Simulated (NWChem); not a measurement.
```
          SMILES   formula       geometry optimised at
-  -------------  --------  --------------------------
A       C=CC1CC1      C5H8  B3LYP/6-31G* (spherical d)
B  [SiH2](OC=O)C  C2H6O2Si  B3LYP/6-31G* (spherical d)
C  CC[Si@@H](O)F  C2H7FOSi               PBE0/def2-SVP
D      NC[SiH2]F   CH6FNSi               PBE0/def2-SVP
```

### Question
Rank by solvation free energy in water, lowest first, as NWChem gives it at M05-2X/def2-SVP with SMD on gas-phase geometries. Flexible species stand in one conformer each, which need not be the lowest.

### Answer
C (-4.2 kcal/mol), D (-3.0 kcal/mol), B (-1.5 kcal/mol), A (-0.4 kcal/mol)
